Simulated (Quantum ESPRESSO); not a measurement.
Input and output of a self-consistent single point for InP (R3m, 2 atoms in the cell) (Quantum ESPRESSO)

Level of theory: LDA (PW92), PseudoDojo standard norm-conserving (LDA) pseudopotentials (plane waves; Quantum ESPRESSO).

This input was run:

```fortran
&CONTROL
   calculation = 'scf'
   prefix = 'scf'
   outdir = './out'
   pseudo_dir = './'
   verbosity = 'high'
   tprnfor = .true.
   tstress = .true.
/
&SYSTEM
   ibrav = 5
   celldm(1) = 7.82018683
   celldm(4) = 0.5000000000
   nat = 2
   ntyp = 2
   ecutwfc = 70
   occupations = 'smearing'
   smearing = 'fd'
   degauss = 0.00147
/
&ELECTRONS
   conv_thr = 1.0e-11
/
ATOMIC_SPECIES
In   114.8180  In.upf
P     30.9738  P.upf
ATOMIC_POSITIONS {bohr}
In    0.00000000    0.00000000    0.09449392
P     0.00000000    0.00000000    4.78886686
K_POINTS {automatic}
7 7 7  0 0 0
```

Output, abridged:

```
     G-vector sticks info
     --------------------
     sticks:   dense  smooth     PW     G-vecs:    dense   smooth      PW
     Sum        1177    1177    361                26717    26717    4477

     bravais-lattice index     =            5
     lattice parameter (alat)  =       7.8202  a.u.
     unit-cell volume          =     338.1710 (a.u.)^3
     number of atoms/cell      =            2
     number of atomic types    =            2
     number of electrons       =        18.00
     number of Kohn-Sham states=           13
     kinetic-energy cutoff     =      70.0000  Ry
     charge density cutoff     =     280.0000  Ry
     scf convergence threshold =      1.0E-11
     mixing beta               =       0.7000
     number of iterations used =            8  plain     mixing
     Exchange-correlation= SLA  PW   NOGX NOGC
                           (   1   4   0   0   0   0   0)

     crystal axes: (cart. coord. in units of alat)
               a(1) = (   0.500000  -0.288675   0.816497 )
               a(2) = (   0.000000   0.577350   0.816497 )
               a(3) = (  -0.500000  -0.288675   0.816497 )

     reciprocal axes: (cart. coord. in units 2 pi/alat)
               b(1) = (  1.000000 -0.577350  0.408248 )
               b(2) = (  0.000000  1.154701  0.408248 )
               b(3) = ( -1.000000 -0.577350  0.408248 )

     ./In.upf
     Pseudo is Norm-conserving + core correction, Zval = 13.0
     Using radial grid of 1894 points,  6 beta functions with:

     ./P.upf
     Pseudo is Norm-conserving + core correction, Zval =  5.0
     Using radial grid of 1298 points,  6 beta functions with:

     atomic species   valence    mass     pseudopotential
     In               13.00   114.81800     In( 1.00)
     P                 5.00    30.97380     P ( 1.00)

      6 Sym. Ops. (no inversion) found

     point group C_3v (3m)
     there are  3 classes
   Cartesian axes

     site n.     atom                  positions (alat units)
         1        In     tau(   1) = (   0.0000000   0.0000000   0.0120833  )
         2        P      tau(   2) = (   0.0000000   0.0000000   0.6123724  )

   Crystallographic axes

     site n.     atom                  positions (cryst. coord.)
         1        In     tau(   1) = (  0.0049330  0.0049330  0.0049330  )
         2        P      tau(   2) = (  0.2500000  0.2500000  0.2500000  )

     number of k points=    44  Fermi-Dirac smearing, width (Ry)=  0.0015
                       cart. coord. in units 2pi/alat
        k(    1) = (   0.0000000   0.0000000   0.0000000), wk =   0.0058309
        k(    2) = (  -0.1428571  -0.0824786   0.0583212), wk =   0.0349854
        k(    3) = (  -0.2857143  -0.1649572   0.1166424), wk =   0.0349854
   [... 41 lines left out ...]

     Dense  grid:    26717 G-vectors     FFT dimensions: (  45,  45,  45)

     Initial potential from superposition of free atoms

     starting charge      17.9970, renormalised to      18.0000

     Self-consistent Calculation

     iteration #  1     ecut=    70.00 Ry     beta= 0.70
     Davidson diagonalization with overlap

---- Real-time Memory Report at c_bands before calling an iterative solver
            82 MiB given to the printing process from OS
            53 MiB allocation reported by mallinfo(arena+hblkhd)
------------------
     ethr =  1.00E-02,  avg # of iterations =  4.7

     Threshold (ethr) on eigenvalues was too large:
     Diagonalizing with lowered threshold

     Davidson diagonalization with overlap

---- Real-time Memory Report at c_bands before calling an iterative solver
            85 MiB given to the printing process from OS
            54 MiB allocation reported by mallinfo(arena+hblkhd)
------------------
     ethr =  5.30E-04,  avg # of iterations =  1.6

     total energy              =    -146.40555035 Ry
     estimated scf accuracy    <       0.09529697 Ry

     iteration #  2     ecut=    70.00 Ry     beta= 0.70
     Davidson diagonalization with overlap

---- Real-time Memory Report at c_bands before calling an iterative solver
            88 MiB given to the printing process from OS
            61 MiB allocation reported by mallinfo(arena+hblkhd)
------------------
     ethr =  5.29E-04,  avg # of iterations =  2.3

     total energy              =    -146.43071118 Ry
     estimated scf accuracy    <       0.03198282 Ry

     iteration #  3     ecut=    70.00 Ry     beta= 0.70
     Davidson diagonalization with overlap

---- Real-time Memory Report at c_bands before calling an iterative solver
            90 MiB given to the printing process from OS
            62 MiB allocation reported by mallinfo(arena+hblkhd)
------------------
     ethr =  1.78E-04,  avg # of iterations =  2.1

     total energy              =    -146.43724225 Ry
     estimated scf accuracy    <       0.00039209 Ry

   [... 5 blocks of this kind left out ...]

     iteration #  9     ecut=    70.00 Ry     beta= 0.70
     Davidson diagonalization with overlap

---- Real-time Memory Report at c_bands before calling an iterative solver
            94 MiB given to the printing process from OS
            67 MiB allocation reported by mallinfo(arena+hblkhd)
------------------
     ethr =  6.38E-12,  avg # of iterations =  2.0

     total energy              =    -146.43731188 Ry
     estimated scf accuracy    <          1.7E-11 Ry

     iteration # 10     ecut=    70.00 Ry     beta= 0.70
     Davidson diagonalization with overlap

---- Real-time Memory Report at c_bands before calling an iterative solver
            94 MiB given to the printing process from OS
            67 MiB allocation reported by mallinfo(arena+hblkhd)
------------------
     ethr =  1.00E-13,  avg # of iterations =  4.5

     End of self-consistent calculation

          k = 0.0000 0.0000 0.0000 (  3383 PWs)   bands (ev):

    -7.3132  -7.2776  -7.2776  -7.1319  -7.1319  -4.6448   6.8238   6.9976
     6.9976   7.4521  10.8709  10.8709  10.9850

     occupation numbers
     1.0000   1.0000   1.0000   1.0000   1.0000   1.0000   1.0000   1.0000
     1.0000   0.0000   0.0000   0.0000   0.0000

          k =-0.1429-0.0825 0.0583 (  3341 PWs)   bands (ev):

    -7.3186  -7.2865  -7.2694  -7.1321  -7.1308  -4.4111   5.0797   6.6037
     6.7654   8.5143  11.1197  11.1910  11.3528

     occupation numbers
     1.0000   1.0000   1.0000   1.0000   1.0000   1.0000   1.0000   1.0000
     1.0000   0.0000   0.0000   0.0000   0.0000

   [... 42 blocks of this kind left out ...]

     the Fermi energy is     7.2318 ev

!    total energy              =    -146.43731188 Ry
     estimated scf accuracy    <          4.8E-12 Ry
     smearing contrib. (-TS)   =      -0.00000000 Ry
     internal energy E=F+TS    =    -146.43731187 Ry

     The total energy is F=E-TS. E is the sum of the following terms:
     one-electron contribution =     -49.66626678 Ry
     hartree contribution      =      36.63900264 Ry
     xc contribution           =     -43.56527421 Ry
     ewald contribution        =     -89.84477352 Ry

     convergence has been achieved in  10 iterations

     Forces acting on atoms (cartesian axes, Ry/au):

     atom    1 type  1   force =     0.00000000    0.00000000   -0.01694946
     atom    2 type  2   force =     0.00000000    0.00000000    0.01694946

     Total force =     0.023970     Total SCF correction =     0.000000

          total   stress  (Ry/bohr**3)                   (kbar)     P=       -9.95
  -0.00011990  -0.00000000   0.00000000          -17.64       -0.00        0.00
   0.00000000  -0.00011990  -0.00000000            0.00      -17.64       -0.00
   0.00000000  -0.00000000   0.00003695            0.00       -0.00        5.44

   JOB DONE.
```

The run converged in 10 iterations.

The starting cell has typed, rounded lattice constants, without a prior relaxation at this level. Its lattice was rescaled by up to half a per cent. One atom was moved a little off its site on purpose.

Cost on one core of a shared machine: roughly 30 s.
